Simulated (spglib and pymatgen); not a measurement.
BaGdAuSe₃: a form to analyse

```
BaGdAuSe3
1.0
    2.14015    -7.18152     0.00000
    2.14015     7.18152     0.00000
    0.00000     0.00000    10.84507
Ba Gd Se Au
2 2 6 2
Direct
  0.75218   0.24782   0.25000
  0.24782   0.75218   0.75000
  0.00000   0.00000   0.50000
  0.00000   0.00000   0.00000
  0.07895   0.92105   0.25000
  0.92105   0.07895   0.75000
  0.63793   0.36207   0.55090
  0.36207   0.63793   0.44910
  0.36207   0.63793   0.05090
  0.63793   0.36207   0.94910
  0.53526   0.46474   0.75000
  0.46474   0.53526   0.25000
```

**Question.** Give the reciprocal lattice vectors (with 2π) and the volume of the Brillouin zone.

**Answer.** rows in 1/Å:
```
 1.4679  -0.4375   0.0000
 1.4679   0.4375   0.0000
 0.0000   0.0000   0.5794
```

Zone volume 0.7441 Å⁻³.

**Question.** Reduce the Γ-centred 8×8×4 Monkhorst–Pack mesh by symmetry and time reversal: how many points are left?

**Answer.** 63 of 256.

Structure: Materials Project mp-19942, relaxed with DFT. Analysis: spglib and pymatgen, 0.01 Å.
